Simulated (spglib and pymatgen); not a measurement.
Simulated powder pattern, Cu Kα1, λ = 1.54056 Å (kinematic, ideal powder, no thermal factors, no anomalous dispersion; the 14 strongest lines at most, above 1 %, up to 2θ = 90°):

```tsv
2θ (°)	I/Imax (%)
19.30	100
22.52	12
31.62	59
32.07	29
36.91	19
37.70	37
45.98	11
49.69	17
50.30	8.2
56.02	11
56.88	21
60.91	9.6
66.03	7.0
69.00	6.7
```

Question: Which structure gives this pattern?
A) Rb2H6Pt, Fm-3m (No. 225), a = b = c = 8.5216 Å, α = β = γ = 90.00°
B) K2H6Pt, Fm-3m (No. 225), a = b = c = 8.1200 Å, α = β = γ = 90.00°
C) K2PtCl4, P4/mmm (No. 123), a = b = 7.0146 Å, c = 4.1466 Å, α = β = γ = 90.00°
D) K2H4Pt, P4₂/mnm (No. 136), a = b = 5.5779 Å, c = 8.1116 Å, α = β = γ = 90.00°

Answer: D, K2H4Pt, P4₂/mnm (No. 136), a = b = 5.5779 Å, c = 8.1116 Å, α = β = γ = 90.00°

Other candidates: K2H6Pt, DFT-relaxed, Materials Project mp-643279; K2PtCl4, DFT-relaxed, Materials Project mp-22934; Rb2H6Pt, DFT-relaxed, Materials Project mp-643101.

Coordinates from mp-974713 of the Materials Project (computed, not measured). Worked out with spglib and pymatgen to 0.01 Å.
